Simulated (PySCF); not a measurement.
Gas-phase reaction: 2 BF3 + 2 OH → 2 BF2OH + F2

Method: PySCF energies (xtb for GFN2) plus ideal-gas RRHO corrections (1 bar). † marks an energy on the PBE0/def2-TZVP geometry and frequencies; other levels use their own. MP2 and CCSD(T) freeze the core. 6-31G* has spherical d functions here. Open shells (unrestricted): OH (multiplicity 2); the rest are closed-shell singlets. GFN2 has no spin-polarisation term. Spin-orbit splitting is ignored; it lowers the true energy and changes the entropy of OH. B3LYP is the form with VWN-RPA correlation. BF2OH: computed as isolated molecules; such fragments, hydroxides, amides, oligomers or adducts are transient or little studied in the gas. MP2 isn't extrapolated to the basis-set limit. CCSD(T) isn't extrapolated to the basis-set limit.

```tsv
level	ΔH°(298 K), kJ
B3LYP/6-31G*	12
CCSD(T)/def2-SVP†	26
GFN2-xTB	…
HF/6-31G*	…
M06-2X/def2-TZVP†	17
MP2/def2-SVP†	11
PBE/def2-SVP	…
PBE/def2-TZVP†	-39
ωB97M-V/def2-TZVP†	…
```

### Question
Some entries are withheld; supply them.

### Answer

- GFN2-xTB, ΔH°(298 K), kJ: -381
- HF/6-31G*, ΔH°(298 K), kJ: 269
- PBE/def2-SVP, ΔH°(298 K), kJ: -62
- ωB97M-V/def2-TZVP†, ΔH°(298 K), kJ: 5
